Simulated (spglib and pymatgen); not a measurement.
# Te: one structure

This cell was written in a non-standard basis with a shifted origin.

```
CELL_PARAMETERS angstrom
      3.23163     1.70721     6.39167
     -1.97474    -2.34738     3.13043
      3.26544    -4.88338    -4.43522
ATOMIC_POSITIONS crystal
  Te 0.45234 0.36679 0.97832
  Te 0.12821 0.07202 0.99300
  Te 0.62821 0.57202 0.49300
  Te 0.77647 0.66156 0.96364
  Te 0.27647 0.16156 0.46364
  Te 0.95234 0.86679 0.47832
```

Question: Find the space group, the conventional cell and the occupied Wyckoff positions.

Answer: Monoclinic, point group 2/m, Pearson symbol mS6; the primitive cell holds 3 atoms. Sites, in one of the equivalent choices of origin:

Space group C2/m (No. 12); a = 7.6406 Å, b = 4.2964 Å, c = 5.9768 Å, α = γ = 90.00°, β = 90.90°

| atom | site | symmetry | x | y | z |
|---|---|---|---|---|---|
| Te | 4i | m | 0.3095 | 0.0000 | 0.3388 |
| Te | 2a | 2/m | 0.0000 | 0.0000 | 0.0000 |

Structure: Materials Project mp-570459, relaxed with DFT. (spglib and pymatgen; tolerance 0.01 Å.)
